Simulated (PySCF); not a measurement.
Gas-phase reaction: CH₃F + CH₃Cl = CH₂ClF + CH₄

Computed with PySCF (xtb for GFN2) and rigid-rotor harmonic-oscillator thermochemistry at 1 bar. The comparison is the NASA 1993 polynomial table, which mixes measured and estimated data. † marks an energy on the PBE0/def2-TZVP geometry and frequencies; other levels use their own. MP2 and CCSD(T) freeze the core. 6-31G* has spherical d functions here. All species are closed-shell singlets. B3LYP is the form with VWN-RPA correlation. MP2 isn't extrapolated to the basis-set limit; its ΔH°(298 K) is -27.1 kJ in def2-SVP and -22.4 kJ in def2-TZVPP. CCSD(T) isn't extrapolated to the basis-set limit; its ΔH°(298 K) is -25.1 kJ in def2-SVP and -21.3 kJ in def2-TZVPP. The harmonic model lacks anharmonicity and excited electronic states, which grow with temperature; levels with a mode under 35 cm⁻¹ are left out. The table's entry may be an old estimate for CH₃F, CH₂ClF (not checked at source).

```json
[
 {"level": "table", "ΔH°(298 K), kJ": "-19.4", "minus table": "-", "ΔG°(600 K), kJ": "-16.0"},
 {"level": "B3LYP/def2-TZVP†", "ΔH°(298 K), kJ": "-21.6", "minus table": "-2.2", "ΔG°(600 K), kJ": "-18.3"},
 {"level": "CCSD(T)/def2-SVP†", "ΔH°(298 K), kJ": "-25.1", "minus table": "-5.7", "ΔG°(600 K), kJ": "-21.7"},
 {"level": "GFN2-xTB", "ΔH°(298 K), kJ": "-2.0", "minus table": "17.4", "ΔG°(600 K), kJ": "1.0"},
 {"level": "HF/6-31G*", "ΔH°(298 K), kJ": "-13.7", "minus table": "5.7", "ΔG°(600 K), kJ": "-10.1"},
 {"level": "MP2/def2-TZVPP†", "ΔH°(298 K), kJ": "-22.4", "minus table": "-3.0", "ΔG°(600 K), kJ": "-19.1"},
 {"level": "PBE/def2-SVP", "ΔH°(298 K), kJ": "-31.1", "minus table": "-11.7", "ΔG°(600 K), kJ": "-28.1"},
 {"level": "r2SCAN/def2-TZVP†", "ΔH°(298 K), kJ": "-27.6", "minus table": "-8.2", "ΔG°(600 K), kJ": "-24.3"},
 {"level": "LDA/def2-TZVP†", "ΔH°(298 K), kJ": "-32.2", "minus table": "-12.8", "ΔG°(600 K), kJ": "-28.9"}
]
```
